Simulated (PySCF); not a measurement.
FSi, SMILES F[Si] (connectivity only; charge and spin as stated), charge +1, multiplicity 1.

Geometry: B3LYP-D3(BJ)/def2-TZVPD.

Two levels are set side by side: TDA-PBE/def2-TZVPD (PySCF) and EOM-CCSD/aug-cc-pVDZ (PySCF). Vertical, same geometry; the bases differ. Differences are taken from unrounded values.

```csv
quantity,EOM-CCSD
lowest singlet excitation (eV),7.44
lowest triplet excitation (TDA for PBE) (eV),4.67
```

### Question
What does TDA-PBE give, and how far is it from EOM-CCSD? (The exact figures need the calculation; the answer reports its results.)

### Answer

| quantity | TDA-PBE | TDA-PBE minus EOM-CCSD |
|---|---|---|
| lowest singlet excitation (eV) | 7.29 | -0.14 |
| lowest triplet excitation (TDA for PBE) (eV) | 4.48 | -0.18 |

Rough cost on one machine, each run with all the roots and properties that it gave: EOM-CCSD against TDA-PBE within a factor of 2.
